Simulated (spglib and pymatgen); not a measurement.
SmAlPd: a form to analyse

```
CELL_PARAMETERS angstrom
      7.04038     0.00000     0.00000
      0.00000     4.50684     0.00000
      0.00000     0.00000     7.78136
ATOMIC_POSITIONS crystal
  Sm 0.53653 0.25000 0.17791
  Sm 0.46347 0.75000 0.82209
  Sm 0.96347 0.75000 0.67791
  Sm 0.03653 0.25000 0.32209
  Al 0.64070 0.25000 0.56347
  Al 0.35930 0.75000 0.43653
  Al 0.85930 0.75000 0.06347
  Al 0.14070 0.25000 0.93653
  Pd 0.77808 0.25000 0.88178
  Pd 0.22192 0.75000 0.11822
  Pd 0.72192 0.75000 0.38178
  Pd 0.27808 0.25000 0.61822
```

Question: Write the same structure as an XYZ file.

Answer: 
```xyz
12
Lattice="7.0404 0.0000 0.0000 0.0000 4.5068 0.0000 0.0000 0.0000 7.7814" Properties=species:S:1:pos:R:3 pbc="T T T"
Sm     3.7774     1.1267     1.3844
Sm     3.2630     3.3801     6.3970
Sm     6.7832     3.3801     5.2751
Sm     0.2572     1.1267     2.5063
Al     4.5108     1.1267     4.3846
Al     2.5296     3.3801     3.3968
Al     6.0498     3.3801     0.4939
Al     0.9906     1.1267     7.2875
Pd     5.4780     1.1267     6.8614
Pd     1.5624     3.3801     0.9199
Pd     5.0826     3.3801     2.9708
Pd     1.9578     1.1267     4.8106
```

The structure is the DFT-relaxed one (GGA, GGA+U or r2SCAN) of Materials Project entry mp-1102212. Worked out with spglib and pymatgen to 0.01 Å.
